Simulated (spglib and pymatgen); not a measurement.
EuGePd structure problem

EuGePd: monoclinic, a = 6.1801 Å, b = 6.0401 Å, c = 7.9868 Å, α = 90.00°, β = 117.01°, γ = 90.00°.

Q: Compute d for (321) and (1 1 -2) and their interplanar angle.

A: d(321) = 1.420 Å, d(1 1 -2) = 3.279 Å, angle between normals 74.8°; both lie in the zone [-5 7 1].

Q: Give the spacings of the planes (3 -2 0) and (0 3 -1) and the angle between them.

A: d(3 -2 0) = 1.568 Å, d(0 3 -1) = 1.937 Å, angle between normals 127.3°; both lie in the zone [239].

Q: Give the spacings of the planes (1 3 -2) and (211) and the angle between them.

A: d(1 3 -2) = 1.789 Å, d(211) = 2.106 Å, angle between normals 73.8°; both lie in the zone [1 -1 -1].

Structure: Materials Project mp-20615, relaxed with DFT. Analysis: spglib and pymatgen, 0.01 Å.
